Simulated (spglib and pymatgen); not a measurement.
CaSi: a form to analyse

Given:

```
CELL_PARAMETERS angstrom
      2.27747    -5.34567     0.00000
      2.27747     5.34567     0.00000
      0.00000     0.00000     3.90540
ATOMIC_POSITIONS crystal
  Ca 0.13851 0.86149 0.75000
  Ca 0.86149 0.13851 0.25000
  Si 0.43155 0.56845 0.75000
  Si 0.56845 0.43155 0.25000
```

Task: Find the space group, the conventional cell and the occupied Wyckoff positions.

Result: Orthorhombic, point group mmm, Pearson symbol oS8; the primitive cell holds 4 atoms. Sites, in one of the equivalent choices of origin:

Space group Cmcm (No. 63); a = 4.555 Å, b = 10.691 Å, c = 3.905 Å, α = β = γ = 90.00°

```csv
atom,site,symmetry,x,y,z
Ca,4c,m2m,0.0000,0.1385,0.7500
Si,4c,m2m,0.0000,0.5685,0.2500
```

Structure: Materials Project mp-1563, relaxed with DFT. By spglib and pymatgen, symprec 0.01 Å.
